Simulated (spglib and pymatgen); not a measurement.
## Ba3TmIrRuO9: one structure

```
CELL_PARAMETERS angstrom
      5.92644     0.00000     0.00000
     -2.96322     5.13245     0.00000
      0.00000     0.00000    14.61042
ATOMIC_POSITIONS crystal
  Ba 0.33333 0.66667 0.90620
  Ba 0.66667 0.33333 0.40620
  Ba 0.66667 0.33333 0.09400
  Ba 0.33333 0.66667 0.59400
  Ba 0.00000 0.00000 0.24990
  Ba 0.00000 0.00000 0.74990
  Tm 0.00000 0.00000 0.00080
  Tm 0.00000 0.00000 0.50080
  Ru 0.66667 0.33333 0.83780
  Ru 0.33333 0.66667 0.33780
  Ir 0.33333 0.66667 0.16350
  Ir 0.66667 0.33333 0.66350
  O  0.01950 0.50975 0.25040
  O  0.50975 0.01950 0.75040
  O  0.49025 0.50975 0.25040
  O  0.98050 0.49025 0.75040
  O  0.49025 0.98050 0.25040
  O  0.50975 0.49025 0.75040
  O  0.64940 0.82470 0.41310
  O  0.82470 0.64940 0.91310
  O  0.17530 0.82470 0.41310
  O  0.35060 0.17530 0.91310
  O  0.17530 0.35060 0.41310
  O  0.82470 0.17530 0.91310
  O  0.34890 0.17445 0.58580
  O  0.17445 0.34890 0.08580
  O  0.82555 0.17445 0.58580
  O  0.65110 0.82555 0.08580
  O  0.82555 0.65110 0.58580
  O  0.17445 0.82555 0.08580
```

**Question.** Convert this structure to an XYZ file.

**Answer.** 
```xyz
30
Lattice="5.9264 0.0000 0.0000 -2.9632 5.1324 0.0000 0.0000 0.0000 14.6104" Properties=species:S:1:pos:R:3 pbc="T T T"
Ba     0.0000     3.4216    13.2400
Ba     2.9632     1.7108     5.9348
Ba     2.9632     1.7108     1.3734
Ba     0.0000     3.4216     8.6786
Ba     0.0000     0.0000     3.6511
Ba     0.0000     0.0000    10.9564
Tm     0.0000     0.0000     0.0117
Tm     0.0000     0.0000     7.3169
Ru     2.9632     1.7108    12.2406
Ru     0.0000     3.4216     4.9354
Ir     0.0000     3.4216     2.3888
Ir     2.9632     1.7108     9.6940
O     -1.3949     2.6163     3.6584
O      2.9632     0.1001    10.9637
O      1.3949     2.6163     3.6584
O      4.3582     2.5162    10.9637
O      0.0000     5.0324     3.6584
O      1.5683     2.5162    10.9637
O      1.4049     4.2327     6.0356
O      2.9632     3.3330    13.3408
O     -1.4049     4.2327     6.0356
O      1.5584     0.8997    13.3408
O      0.0000     1.7994     6.0356
O      4.3681     0.8997    13.3408
O      1.5508     0.8954     8.5588
O      0.0000     1.7907     1.2536
O      4.3756     0.8954     8.5588
O      1.4124     4.2371     1.2536
O      2.9632     3.3417     8.5588
O     -1.4124     4.2371     1.2536
```

Coordinates from mp-1227963 of the Materials Project (computed, not measured). By spglib and pymatgen, symprec 0.01 Å.
